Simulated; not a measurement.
Molecule: C$_{4}$H$_{6}$, charge 0, multiplicity 1. 
Structure (B3LYP-D3(BJ)/def2-TZVP minimum search):
```xyz
10

C      1.6187     0.0115    -0.0579
C      0.1521     0.0824     0.0417
C     -0.9339     0.6623     0.4214
C     -1.1205    -0.6336    -0.3228
H      1.9890    -0.9037     0.4120
H      1.9284    -0.0233    -1.1059
H      2.0955     0.8683     0.4200
H     -1.4320     1.4777     0.9142
H     -1.4080    -1.5341     0.2209
H     -1.4709    -0.6200    -1.3553
```
Charge 0, spin multiplicity 1.

Computed values are from the program. Valence correlation only, unless marked. UHF or UKS for open shells. No spin-orbit coupling. No relativistic terms. CBS(X,Y): correlation extrapolated as X^-3; Hartree-Fock from the larger set. [CCSD(T)-MP2]/basis is that difference in the basis named.

```json
{
  "atomisation energy De": "4093.2 kJ/mol at CCSD(T)/CBS(cc-pVTZ,cc-pVQZ)",
  "vertical ionisation energy (to the doublet)": "9.51 eV at RI-MP2/CBS(aug-cc-pVTZ,aug-cc-pVQZ)+[CCSD(T)-MP2]/aug-cc-pVTZ",
  "total_energy": "-155.7166 Eh at CCSD(T)/CBS(cc-pVTZ,cc-pVQZ)",
  "dipole_moment": "0.86 D at CCSD(T)/aug-cc-pVDZ",
  "T1 diagnostic": "0.010 at CCSD/cc-pVQZ",
  "measured_dipole_moment": "0.84 D (NIST CCCBDB, as tabulated in the package chemicals; older table, unchecked)"
}
```
